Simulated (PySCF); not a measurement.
Gas-phase reaction: 2 C6H5 (phenyl) + 2 C3H4 (cyclic) ⇌ 3 C6H6

Energies from PySCF (xtb for GFN2), thermal terms from the rigid-rotor harmonic-oscillator model, ideal gas at 1 bar. 'Table' is the NASA 1993 thermochemical table (part measured, part estimated). † marks an energy on the PBE0/def2-TZVP geometry and frequencies; other levels use their own. 6-31G* has spherical d functions here. Open shells (unrestricted): C6H5 (phenyl) (multiplicity 2); the rest are closed-shell singlets. GFN2 has no spin-polarisation term. B3LYP is the form with VWN-RPA correlation. The harmonic model lacks anharmonicity and excited electronic states, which grow with temperature; levels with a mode under 35 cm⁻¹ are left out. The table's entry may be an old estimate for C6H5 (phenyl), C3H4 (cyclic) (not checked at source).

| level | ΔH°(298 K), kJ | minus table | ΔG°(1800 K), kJ |
|---|---|---|---|
| table | -980.0 | - | -513.9 |
| B3LYP/6-31G* | -981.5 | -1.5 | -511.2 |
| BLYP/def2-TZVP† | -946.4 | 33.6 | -478.8 |
| GFN2-xTB | -1025.7 | -45.7 | -557.4 |
| M06-2X/def2-TZVP† | -956.1 | 23.9 | -488.4 |
| PBE/def2-SVP | -970.7 | 9.3 | -497.9 |
